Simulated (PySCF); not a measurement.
SMILES CCCB(OC)OC, singlet at its GFN2-xTB optimised geometry (Å):

```
21

B     -0.8038    -0.3527     0.0000
O     -1.5925     0.7589     0.0000
C     -1.1040     2.0751    -0.0357
H     -0.5725     2.2702    -0.9714
H     -1.9636     2.7435     0.0338
H     -0.4274     2.2708     0.7997
O     -1.4185    -1.5567     0.0232
C     -2.8232    -1.6823     0.0577
H     -3.2820    -1.1298    -0.7651
H     -3.0576    -2.7435    -0.0306
H     -3.2192    -1.2935     0.9987
C      0.8003    -0.3527     0.0000
C      1.3756    -0.3038     1.4226
C      2.9000    -0.3052     1.4195
H      1.1987     0.4939    -0.5636
H      1.1656    -1.2601    -0.4818
H      1.0173     0.5927     1.9348
H      1.0110    -1.1682     1.9802
H      3.2769    -1.2026     0.9344
H      3.2863    -0.2753     2.4362
H      3.2820     0.5601     0.8813
```

Calculation: PBE0/def2-SVP (PySCF).

Map of the log10 of the electron density (e/bohr³), floored at −4 on the plane z = 0.6 Å:

```
|0000000000000000000000000000000|
|0000000000000000000000000000000|
|0000000000000000000000000000000|
|0000000000000000000000000000000|
|0000000012222110000000000000000|
|0000000234443332100000000000000|
|0000001345665554320000000000000|
|0000002457777776431000000000000|
|0000002457888997532000000000000|
|0000002356789998642100011100000|
|0000001346788987542211233220000|
|0000001356788776443333455432000|
|0000002467998765445444567653100|
|0000002468998765566655688764200|
|0000013467998777778766789764200|
|0001233456788778899877788764200|
|0002345555677788899987788754200|
|0013567776788777889877788764200|
|0024679987899876777766788764200|
|0024689998999865566655678754200|
|0023579998899764444444566543100|
|0013578887787653333322344431000|
|0013467876666542111111222210000|
|0002456765444321000000000000000|
|0001345554322100000000000000000|
|0000234432100000000000000000000|
|0000012221000000000000000000000|
|0000000000000000000000000000000|
|0000000000000000000000000000000|
|0000000000000000000000000000000|
|0000000000000000000000000000000|
```
Scale: ten equal steps from -4.00 (start of '0') to -0.515 (end of '9'), in the order '0123456789'; x runs from -5.50 to 5.50, y from -5.50 (bottom) to 5.50 (top).
